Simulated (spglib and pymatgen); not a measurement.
Film: CeMgAu, P-62m (No. 189), a = b = 7.8696 Å, c = 4.1100 Å, α = β = 90.00°, γ = 120.00°.

Substrate: Cu, Fm-3m (No. 225), a = b = c = 3.5774 Å, α = β = γ = 90.00°; face (110).

### Question
Find a small coincidence cell for low-index faces of CeMgAu on Cu (110), and its misfit.

### Answer
This is not unique; one that fits is lattice matching after Zur and McGill, cells up to 250 Å², about 3 % in length and 1 % in angle, strain as put on the film; geometry alone, chemistry at the interface ignored.

```json
[
 {"film face": "(001)", "film meshes": "none", "substrate meshes": "–", "area (Å²)": "–", "side 1 (Å)": "–", "side 2 (Å)": "–", "angle (°)": "–", "strain 1 (%)": "–", "strain 2 (%)": "–"},
 {"film face": "(100)", "film meshes": "4", "substrate meshes": "14", "area (Å²)": "126.7", "side 1 (Å)": "8.76", "side 2 (Å)": "14.53", "angle (°)": "84.2", "strain 1 (%)": "-1.3", "strain 2 (%)": "-0.7"},
 {"film face": "(110)", "film meshes": "none", "substrate meshes": "–", "area (Å²)": "–", "side 1 (Å)": "–", "side 2 (Å)": "–", "angle (°)": "–", "strain 1 (%)": "–", "strain 2 (%)": "–"},
 {"film face": "(101)", "film meshes": "3", "substrate meshes": "20", "area (Å²)": "181.0", "side 1 (Å)": "8.76", "side 2 (Å)": "20.71", "angle (°)": "86.0", "strain 1 (%)": "-1.3", "strain 2 (%)": "-2.4"}
]
```

Cu: The structure is the DFT-relaxed one (GGA, GGA+U or r2SCAN) of Materials Project entry mp-30.

Coordinates from mp-759835 of the Materials Project (computed, not measured). Analysis: spglib and pymatgen, 0.01 Å.
